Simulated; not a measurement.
A relaxation of cell and atoms of PbF2 (Fm-3m, 3 atoms in the cell) with the program.

Method of the run: PBEsol, PAW files made with PBE (plane waves).

The change in words: atoms on their sites; basis.ecutwfc: 420 eV → 505 eV; relax: default → cell and atoms. Reference geometry:
```xyz
3
Lattice="0.0000 2.9552 2.9552 2.9552 0.0000 2.9552 2.9552 2.9552 0.0000" Properties=species:S:1:pos:R:3 pbc="T T T"
Pb     0.0000     0.0000     0.0500
F      1.4776     1.4776     1.4776
F      4.4327     4.4327     4.4327
```

Reference input (self-consistent single point, DFT, PBEsol, plane waves, PAW files made with PBE): basis.ecutwfc = 420 eV; kpoints.mp_grid.grid = 7 7 7; hamiltonian.xc = pbesol; hamiltonian.pseudopotentials = {kind: paw} (the program's default PAW files); scf.occupations.method = fermi_dirac; scf.occupations.width = 0.02 eV. This run's input differs from it in these lines:

Input for the program:
```diff
@@ -6,3 +6,3 @@
   atoms:
-    - { symbol: Pb, position: [0.00846000, 0.00846000, -0.00846000] }
+    - { symbol: Pb, position: [0.00000000, 0.00000000, 0.00000000] }
     - { symbol: F, position: [0.25000000, 0.25000000, 0.25000000] }
@@ -10,3 +10,3 @@
 basis:
-  ecutwfc: 420.0
+  ecutwfc: 505.0
 kpoints:
@@ -18,2 +18,4 @@
   occupations: { method: fermi_dirac, width: 0.02 }
+relax:
+  cell: {}
 output:
```

Output (repeated stretches shortened):

```
   [... SCF lines of the steps left out ...]
relax step   1: F+E_penalty+E_count = -13359.47496522 eV  Δ(F+E_penalty+E_count) = +0.000e0 eV  max|allowed force component| = 8.481e-18 eV/Å  Δτ_max = 0.0000 Å  P = -0.442 GPa  Ω = 51.614 Å³  (7 SCF iters, dr2 threshold 1.00e-7 eV, accepted)
relax step   2: F+E_penalty+E_count = -13359.47521145 eV  Δ(F+E_penalty+E_count) = -2.462e-4 eV  max|allowed force component| = 4.163e-17 eV/Å  Δτ_max = 0.0000 Å  P = +0.319 GPa  Ω = 51.099 Å³  energy of the carried Pulay correction = +3.686e-5 eV  [...]
relax step   3: F+E_penalty+E_count = -13359.47540662 eV  Δ(F+E_penalty+E_count) = -1.952e-4 eV  max|allowed force component| = 3.624e-17 eV/Å  Δτ_max = 0.0000 Å  P = -0.004 GPa  Ω = 51.314 Å³  energy of the carried Pulay correction = +2.144e-5 eV  [...]
relax step   4: F+E_penalty+E_count = -13359.47538778 eV  Δ(F+E_penalty+E_count) = +1.885e-5 eV  max|allowed force component| = 3.778e-17 eV/Å  Δτ_max = 0.0000 Å  P = -0.003 GPa  Ω = 51.314 Å³  stress off target by 3.41e-3 GPa  SCF on the basis [...]
basis re-selected at this cell: Δ(F+E_penalty+E_count) = +1.885e-5 eV, ΔP = +0.000 GPa vs the last step
the relaxation is at rest under the 48 symmetry operations that the run kept from its start: a minimum is not shown …
Stability not checked: this state was not tested for a lower state beside it, because too few of the mixer's solves of this state at the end of the SCF gave a …
Free energy (F): -13359.475388 eV
Internal energy: -13359.475388 eV  (E = F + TS)
   [... lines left out ...]
Fermi energy:    7.389781 eV
  cell:  # Å, volume = 51.3139 Å³
   [... lines left out ...]
    - [-1.0986895945931115e-34, 2.9494085436196493, 2.9494085436196493]
    - [2.9494085436196493, -4.139989776727667e-35, 2.9494085436196493]
    - [2.9494085436196493, 2.9494085436196493, 1.5923037602798727e-36]
  atoms:
    - { symbol: Pb, position: [-1.082805392456686e-34, 1.2072657823942364e-34, 9.017720980020675e-35] }
    - { symbol: F, position: [0.25, 0.25, 0.25] }
    - { symbol: F, position: [0.75, 0.75, 0.75] }
```

The run converged. 

Summary of the result:
```
Item                                                                                Value
------------------------------------------------  ---------------------------------------
Free energy E − TS (on the zero of these files)                            -13359.4754 eV
Top of the valence band (on the code's own zero)                                  5.19 eV
Gap on the k-point mesh                                                           4.36 eV
Pressure                                                                         0.00 GPa
Final cell                                        a = b = c = 4.171 Å, α = β = γ = 60.00°
Final volume per atom                                                            17.10 Å³
Relaxation steps                                                                        4
```

The starting cell has typed, rounded lattice constants, without a prior relaxation at this level. Its lattice was rescaled by up to half a per cent. Spin-orbit coupling is off. The relaxation keeps the symmetry of its start, so its end need not be a minimum. The program's pressure includes its estimate of the finite-basis (Pulay) stress.
